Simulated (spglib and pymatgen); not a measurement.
An unreduced description of a crystal follows.

```yaml
crystal:
  lattice:
    - [-3.70104, 3.73586, -5.27401]
    - [3.70104, 3.73586, 5.27401]
    - [3.70104, 3.73586, -5.27401]
  atoms:
    - { symbol: Nb, position: [0.01008, 0.35799, 0.21538] }
    - { symbol: Nb, position: [0.51008, 0.85799, 0.21538] }
    - { symbol: O, position: [0.26008, 0.54329, 0.28008] }
    - { symbol: O, position: [0.63404, 0.91842, 0.89719] }
    - { symbol: O, position: [0.25232, 0.91842, 0.27891] }
    - { symbol: O, position: [0.26784, 0.55222, 0.89719] }
    - { symbol: O, position: [0.88612, 0.55222, 0.27891] }
    - { symbol: O, position: [0.76008, 0.79876, 0.52461] }
    - { symbol: O, position: [0.26008, 0.91722, 0.90615] }
    - { symbol: O, position: [0.76008, 0.17269, 0.15068] }
    - { symbol: O, position: [0.13404, 0.16376, 0.15185] }
    - { symbol: O, position: [0.76784, 0.79756, 0.15185] }
    - { symbol: O, position: [0.38612, 0.79756, 0.53357] }
    - { symbol: O, position: [0.75232, 0.16376, 0.53357] }
    - { symbol: Tl, position: [0.76008, 0.48165, 0.84172] }
    - { symbol: Tl, position: [0.26008, 0.23433, 0.58904] }
    - { symbol: W, position: [0.01008, 0.85799, 0.21538] }
    - { symbol: W, position: [0.51008, 0.85799, 0.71538] }
```

Q: Determine the space group and list the independent atoms.

A: Orthorhombic, point group mmm, Pearson symbol oI36; the primitive cell holds 18 atoms. Sites, in one of the equivalent choices of origin:

Space group Imma (No. 74); a = 7.4021 Å, b = 7.4717 Å, c = 10.5480 Å, α = 90.00°, β = 90.00°, γ = 90.00°

```csv
atom,site,symmetry,x,y,z
Nb,4b,2/m..,0.0000,0.0000,0.5000
Tl,4e,mm2,0.0000,0.7500,0.1263
W,4c,.2/m.,0.2500,0.2500,0.2500
O,4e,mm2,0.0000,0.2500,0.1908
O,4e,mm2,0.0000,0.2500,0.5647
O,16j,1,0.3091,0.0669,0.1273
```

Coordinates from mp-1220301 of the Materials Project (computed, not measured). (spglib and pymatgen; tolerance 0.01 Å.)
